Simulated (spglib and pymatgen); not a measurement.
Simulated powder pattern, Co Kα, λ = 1.79026 Å (kinematic, ideal powder, no thermal factors, no anomalous dispersion; the 14 strongest lines at most, above 1 %, up to 2θ = 90°):

```tsv
2θ (°)	I/Imax (%)
25.91	49
26.55	31
32.58	92
32.81	96
32.83	100
33.44	17
45.83	23
46.44	37
46.60	22
47.26	34
47.75	22
47.97	32
57.43	16
59.07	22
```

**Question.** Pick the candidate that matches the pattern.
A) MgTe, P6₃mc (No. 186), a = b = 4.5902 Å, c = 7.4378 Å, α = β = 90.00°, γ = 120.00°
B) TeSe, P1 (No. 1), a = 4.4239 Å, b = 4.5321 Å, c = 10.8972 Å, α = 88.73°, β = 89.38°, γ = 61.80°
C) BeSe, F-43m (No. 216), a = b = c = 5.1679 Å, α = β = γ = 90.00°
D) HgTe, F-43m (No. 216), a = b = c = 6.5800 Å, α = β = γ = 90.00°

**Answer.** B, TeSe, P1 (No. 1), a = 4.4239 Å, b = 4.5321 Å, c = 10.8972 Å, α = 88.73°, β = 89.38°, γ = 61.80°

Other candidates: BeSe, DFT-relaxed, Materials Project mp-1541; HgTe, DFT-relaxed, Materials Project mp-2730; MgTe, DFT-relaxed, Materials Project mp-1039.

Structure: Materials Project mp-1217322, relaxed with DFT. Analysis: spglib and pymatgen, 0.01 Å.
